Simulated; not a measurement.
## Several settings converged on Ba₂CuBrO₂ (R3m, 6 atoms in the cell)

```
Ba2CuBrO2
1.0
    2.16142     1.24790     9.81788
   -2.16142     1.24790     9.81788
    0.00000    -2.49580     9.81788
Ba Cu Br O
2 1 1 2
Cartesian
  0.00000   0.00000   7.45905
  0.00000   0.00000  22.04462
  0.00000   0.00000  14.72683
  0.00000   0.00000   0.00000
  0.00000   0.00000  16.52886
  0.00000   0.00000  12.92479
```

Base method: PBEsol, default PAW files made with PBE (plane waves).

Base settings: basis.ecutwfc = 420 eV; kpoints.mp_grid.grid = 4 4 4; hamiltonian.xc = pbesol; hamiltonian.pseudopotentials = {kind: paw} (the program's default PAW files); scf.occupations.method = fixed.

The count of work is k-points × plane waves × bands × iterations; it is no time. Core times come from one kind of shared machine, to one figure; runs under 30 s give none.

**The cutoff for other potential files**

Level: DFT, PBEsol, plane waves, harder PAW files (source: dft) made with PBE.

In this ladder: hamiltonian.pseudopotentials = {kind: paw, source: dft}.

The second cell is the first with its lattice scaled by 0.98.

The mesh stays at the base's, so the ladder's end is converged at best in this setting alone.

The first pressure column holds the program's estimate of the finite-basis (Pulay) stress, which hides part of the cutoff error; the other is without it.

Only quantities that move along the ladder and can be compared are tabulated.

```tsv
basis.ecutwfc	free energy less the last step's (meV/atom)	energy of the compressed cell less the first (meV/atom)	pressure (GPa)	pressure without the Pulay estimate (GPa)	largest difference of a force vector from the last step's (eV/Å)	count of work / last	core time / last (rough)
420 eV	1012.64	-4.62	-1.77	-32.82	0.388	0.11	–
510 eV	209.33	-7.73	-2.20	-9.48	0.043	0.13	–
650 eV	19.55	-7.68	-2.28	-3.19	0.000	0.20	–
790 eV	1.35	-7.78	-2.29	-2.37	0.000	0.28	–
930 eV	0.35	-7.78	-2.29	-2.29	0.000	0.35	–
1115 eV	0.19	-7.78	-2.29	-2.29	0.000	0.46	0.5
1395 eV	0.09	-7.78	-2.29	-2.29	0.000	0.65	0.6
1860 eV	0.00	-7.78	-2.29	-2.29	0.000	1.0	1
```

Coarsest basis.ecutwfc that holds the pressure without the Pulay estimate within 0.5 GPa of the last step, with all finer ones: 790 eV, at 0.28 of the last step's count of work; the step before is off by 0.90 GPa.

Coarsest basis.ecutwfc that holds the pressure within 0.2 GPa of the last step, with all finer ones: 510 eV, at 0.13 of the last step's count of work; the step before is off by 0.51 GPa.

Coarsest basis.ecutwfc that holds the free energy within 5 meV/atom of the last step, with all finer ones: 790 eV, at 0.28 of the last step's count of work; the step before is off by 20 meV/atom.

The energy difference between the two cells stays within 1 meV/atom of the last step's from 510 eV on, the total only from 930 eV on: much of the error is common to both cells and cancels.

At the lowest cutoff the pressure without the Pulay estimate lies 30.5 GPa under the last step's, the usual sign of Pulay stress in an incomplete plane-wave basis.

**The density cutoff**

The mesh stays at the base's, so the ladder's end is converged at best in this setting alone.

Only quantities that move along the ladder and can be compared are tabulated.

| basis.ecutrho_ratio | free energy less the last step's (meV/atom) | pressure (GPa) | largest difference of a force vector from the last step's (eV/Å) |
|---|---|---|---|
| 2 | -4.79 | -2.03 | 0.009 |
| 3 | 0.00 | -2.30 | 0.000 |
| 4 | 0.00 | -2.30 | 0.000 |
| 5 | 0.00 | -2.30 | 0.000 |
| 6 | 0.00 | -2.30 | 0.000 |
| 8 | 0.00 | -2.30 | 0.000 |
| 10 | 0.00 | -2.30 | 0.000 |
| 12 | 0.00 | -2.30 | 0.000 |
| 16 | 0.00 | -2.30 | 0.000 |

Coarsest basis.ecutrho_ratio that holds the pressure within 0.2 GPa of the last step, with all finer ones: 3; the step before is off by 0.26 GPa.

Coarsest basis.ecutrho_ratio that holds the forces within 0.005 eV/Å of the last step, with all finer ones: 3; the step before is off by 0.009 eV/Å.

Coarsest basis.ecutrho_ratio that holds the free energy within 0.5 meV/atom of the last step, with all finer ones: 3; the step before is off by 4.8 meV/atom.

**The relaxed cell against the cutoff**

On Ba₂CuBrO₂ (R-3m, 6 atoms in the cell): atoms on their sites.

In this ladder: relax = cell and atoms.

The mesh stays at the base's, so the ladder's end is converged at best in this setting alone.

Only quantities that move along the ladder and can be compared are tabulated.

```tsv
basis.ecutwfc	relaxed volume (Å³/atom)	relaxation steps	core time / last (rough)
210 eV	25.701	88	2
250 eV	25.369	26	0.9
295 eV	25.329	18	0.7
355 eV	25.250	11	0.6
420 eV	25.269	8	0.6
505 eV	25.256	6	0.5
630 eV	25.254	6	0.7
840 eV	25.253	6	1
```

Coarsest basis.ecutwfc that holds the relaxed volume within 0.025 Å³/atom of the last step, with all finer ones: 355 eV; the step before is off by 0.076 Å³/atom.

At the lowest cutoff the cell relaxes to a volume 1.8 % larger than at the highest. The program relaxes on a stress corrected for the finite basis.

On the base run: the starting cell comes from a database of computed structures (which also holds hypothetical and non-ambient phases and stackings), without a prior relaxation at this level. Its lattice was rescaled by up to half a per cent. One atom was moved a little off its site on purpose.

Keys are those of the program.
